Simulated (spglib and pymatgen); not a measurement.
# K₂Cu(CO₃)₂ in Fdd2

```cif
data_C16Cu8K16O48
_chemical_formula_sum 'K16 Cu8 C16 O48'
_space_group_name_H-M_alt 'Fdd2'
_space_group_IT_number 43
_space_group_name_Hall 'F 2 -2d'
_cell_length_a 11.34525
_cell_length_b 17.76569
_cell_length_c 6.07222
_cell_angle_alpha 90.000
_cell_angle_beta 90.000
_cell_angle_gamma 90.000
loop_
_space_group_symop_operation_xyz
  'x, y, z'
  '-x, -y, z'
  '-x+1/4, y+3/4, z+3/4'
  'x+1/4, -y+3/4, z+3/4'
  'x, y+1/2, z+1/2'
  '-x, -y+1/2, z+1/2'
  '-x+1/4, y+1/4, z+1/4'
  'x+1/4, -y+1/4, z+1/4'
  'x+1/2, y, z+1/2'
  '-x+1/2, -y, z+1/2'
  '-x+3/4, y+3/4, z+1/4'
  'x+3/4, -y+3/4, z+1/4'
  'x+1/2, y+1/2, z'
  '-x+1/2, -y+1/2, z'
  '-x+3/4, y+1/4, z+3/4'
  'x+3/4, -y+1/4, z+3/4'
loop_
_atom_site_label
_atom_site_type_symbol
_atom_site_symmetry_multiplicity
_atom_site_Wyckoff_symbol
_atom_site_fract_x
_atom_site_fract_y
_atom_site_fract_z
_atom_site_occupancy
K1 K 16 b 0.16997 0.04930 0.55396 1
Cu1 Cu 8 a 0.25000 0.25000 0.24972 1
C1 C 16 b 0.16843 0.12335 0.04483 1
O1 O 16 b 0.16839 0.15459 0.23986 1
O2 O 16 b 0.15011 0.05041 0.03920 1
O3 O 16 b 0.06153 0.41101 0.12272 1
```

Task: Do the factor-group analysis of the Γ-point phonons.

Result: Point group mm2, 22 atoms in the primitive cell, 66 modes. Γ = 16A1 + 16A2 + 17B1 + 17B2. Acoustic: A1 + B1 + B2. IR active: 15A1 + 16B1 + 16B2. Raman active: 15A1 + 16A2 + 16B1 + 16B2. Silent: none. (Labels as in phonopy's character tables, standard setting.)

Structure: Materials Project mp-542332, relaxed with DFT. By spglib and pymatgen, symprec 0.01 Å.
